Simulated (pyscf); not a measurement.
Optimised with ωB97X-D3(BJ)/def2-SVP in PySCF. MP2 and CC: frozen core, UHF for open shells. ΔMP2 is the change of the MP2 total energy from the triple- to the quadruple-zeta basis.

Question: `[CH2][CH2][F]` [doublet] -> `[CH3][CH][F]` [doublet]
Surface: doublet. Broken: C–H. Formed: C–H. Give ΔE‡ and ΔE from CCSD(T)/def2-TZVPP + ΔMP2(QZVPP), relative to the reactant's lowest minimum found.

Answer: ΔE‡ = 186.2 kJ/mol, ΔE = -17.1 kJ/mol. Zero-point energy shifts the barrier by -10.1 kJ/mol. It is a hydrogen shift, with an imaginary mode of 2062i cm⁻¹. This is the saddle that the search found; another between the same sides may lie lower. The CCSD(T) − MP2 part came from the unnamed code, without density fitting, on the same reference.
